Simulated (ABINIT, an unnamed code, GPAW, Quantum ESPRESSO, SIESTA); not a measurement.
# TiMo (P1, 2 atoms in the cell) computed with different codes at matched settings

Self-consistent single point.

```
TiMo
1.0
    1.59357    -2.36043     0.00000
    1.59357     2.36043     0.00000
    0.00000     0.00000     4.25072
Ti Mo
1 1
Direct
  0.50022   0.49858   0.49666
  0.99978   0.00142   0.00334
```

All programs got the same cell, k-point mesh and kind of occupations (in the unnamed code's words: kpoints.mp_grid.grid = 10 10 6; scf.occupations.method = gaussian; scf.occupations.width = 0.136 eV); potentials, basis and cutoffs are each program's usual ones.

| code | model | pressure (GPa) | largest force (eV/Å) | k-points | cutoff |
|---|---|---|---|---|---|
| unnamed code | PBEsol, PAW files made with PBE | -6.60 | 0.145 | 304 | default |
| GPAW | PBEsol, GPAW PAW datasets PBEsol (made by gpaw-setup) | -6.29 | 0.150 | 304 | 850 eV |
| ABINIT | PBEsol, norm-conserving pseudopotentials (PseudoDojo nc-sr-04 PBEsol standard) | -6.42 | 0.146 | 304 | 42 Ha |
| Quantum ESPRESSO | PBEsol, GBRV 1.5 ultrasoft (PBESOL) pseudopotentials | -6.84 | 0.145 | 304 | 50 Ry |
| SIESTA | GGA PBEsol, numerical atomic orbitals DZP, PseudoDojo PBEsol standard norm-conserving potentials (rewritten from UPF to PSML) | -9.06 | 0.162 | 338 | grid 300 Ry |

The spread over the programs that give each value: pressure within 2.77 GPa; largest force within 0.017 eV/Å.

The starting cell comes from a database of computed structures (which also holds hypothetical and non-ambient phases and stackings), without a prior relaxation at this level. Its atoms were displaced at random from the sites of space group no. 65. On the unnamed code's run: Spin polarisation is off. In the base run, with a pressure of about -7 GPa the cell is away from its equilibrium volume at this level.

Why do the programs differ, and what cannot be compared?

Differences of this kind can come from the potentials, where these differ, and from what each basis and cutoff leave unconverged. The zero of total energies and Fermi levels follows the potentials and each program's conventions, so they are not compared here. SIESTA uses small atom-centred bases, whose incompleteness enters pressures, forces and empty levels differently from a plane-wave cutoff. The unnamed code's pressure is given at a fixed set of plane waves, as the other plane-wave codes print theirs; with its correction for the finite basis it is -6.57 GPa. The programs reduce the same mesh by symmetry to different extents, which changes the work and not the result. In the pressure, SIESTA (by 2.55) lies more than 1 GPa from the median of the plane-wave programs.

Left out of this page: Elk (not drawn, or without a comparable value); FLEUR (stopped by limits of time or memory).

The unnamed code is a program for electronic structure.

Keys are those of the unnamed code.
